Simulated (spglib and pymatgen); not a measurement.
Simulated powder pattern, Cu Kα1, λ = 1.54056 Å (kinematic, ideal powder, no thermal factors, no anomalous dispersion; the 14 strongest lines at most, above 1 %, up to 2θ = 90°):

```
2θ (°)  I/Imax (%)
------  ----------
32.81          100
38.07           69
54.93           48
65.48           45
68.78           16
81.42          7.7
```

Which structure gives this pattern?
(A) LuTe, P-6m2 (No. 187), a = b = 4.0052 Å, c = 3.9683 Å, α = β = 90.00°, γ = 120.00°
(B) BN, Fmm2 (No. 42), a = 2.5033 Å, b = 6.9906 Å, c = 4.3322 Å, α = β = γ = 90.00°
(C) LuN, Fm-3m (No. 225), a = b = c = 4.7240 Å, α = β = γ = 90.00°
(D) TaN, P-6m2 (No. 187), a = b = 2.9399 Å, c = 2.8902 Å, α = β = 90.00°, γ = 120.00°

C, LuN, Fm-3m (No. 225), a = b = c = 4.7240 Å, α = β = γ = 90.00°

Other candidates: LuTe, DFT-relaxed, Materials Project mp-1185504; TaN, DFT-relaxed, Materials Project mp-1459; BN, DFT-relaxed, Materials Project mp-685145.

Structure: Materials Project mp-1102, relaxed with DFT. (spglib and pymatgen; tolerance 0.01 Å.)
